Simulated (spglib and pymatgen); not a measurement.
Given:

```cif
data_Bi6Pr8
_chemical_formula_sum 'Pr8 Bi6'
_space_group_name_H-M_alt 'P 1'
_space_group_IT_number 1
_cell_length_a 8.44823
_cell_length_b 8.44823
_cell_length_c 8.44823
_cell_angle_alpha 109.471
_cell_angle_beta 109.471
_cell_angle_gamma 109.471
loop_
_space_group_symop_operation_xyz
  'x, y, z'
loop_
_atom_site_label
_atom_site_type_symbol
_atom_site_fract_x
_atom_site_fract_y
_atom_site_fract_z
_atom_site_occupancy
Pr1 Pr 0.50000 0.00000 0.14150 1
Pr2 Pr 0.00000 0.64150 0.50000 1
Pr3 Pr 0.35850 0.35850 0.35850 1
Pr4 Pr 0.64150 0.50000 0.00000 1
Pr5 Pr 0.00000 0.14150 0.50000 1
Pr6 Pr 0.50000 0.00000 0.64150 1
Pr7 Pr 0.14150 0.50000 0.00000 1
Pr8 Pr 0.85850 0.85850 0.85850 1
Bi1 Bi 0.62500 0.75000 0.37500 1
Bi2 Bi 0.25000 0.12500 0.87500 1
Bi3 Bi 0.87500 0.25000 0.12500 1
Bi4 Bi 0.75000 0.37500 0.62500 1
Bi5 Bi 0.37500 0.62500 0.75000 1
Bi6 Bi 0.12500 0.87500 0.25000 1
```

Question: Find the space group, the conventional cell and the occupied Wyckoff positions.

Answer: Cubic, point group -43m, Pearson symbol cI28; the primitive cell holds 14 atoms. Sites, in one of the equivalent choices of origin:

Space group I-43d (No. 220); a = 9.7552 Å, b = 9.7552 Å, c = 9.7552 Å, α = 90.00°, β = 90.00°, γ = 90.00°

| atom | site | symmetry | x | y | z |
|---|---|---|---|---|---|
| Pr | 16c | .3. | 0.1793 | 0.1793 | 0.1793 |
| Bi | 12b | -4.. | 0.1250 | 0.5000 | 0.2500 |

Coordinates from mp-23314 of the Materials Project (computed, not measured). Worked out with spglib and pymatgen to 0.01 Å.
